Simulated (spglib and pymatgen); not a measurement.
```
Cs2OsBrClF4
1.0
   -3.63944     3.63944     4.36320
    3.63944    -3.63944     4.36320
    3.63944     3.63944    -4.36320
Cs Os Br Cl F
2 1 1 1 4
Direct
  0.74866   0.24866   0.50000
  0.24866   0.74866   0.50000
  0.99973   0.99973   0.00000
  0.28692   0.28692   0.00000
  0.73012   0.73012   0.00000
  0.80677   0.80677   0.61678
  0.80677   0.18999   0.00000
  0.18999   0.18999   0.38322
  0.18999   0.80677   0.00000
```

Question: Compute the reciprocal basis b1, b2, b3 (a_i·b_j = 2π δ_ij).

Answer: rows in 1/Å:
```
0.0000  0.8632  0.7200
0.8632  0.0000  0.7200
0.8632  0.8632  0.0000
```

Zone volume 1.073 Å⁻³.

Question: How many irreducible k-points remain of a Γ-centred 8×8×8 mesh, with time reversal?

Answer: 59 of 512.

Coordinates from mp-1229109 of the Materials Project (computed, not measured). (spglib and pymatgen; tolerance 0.01 Å.)
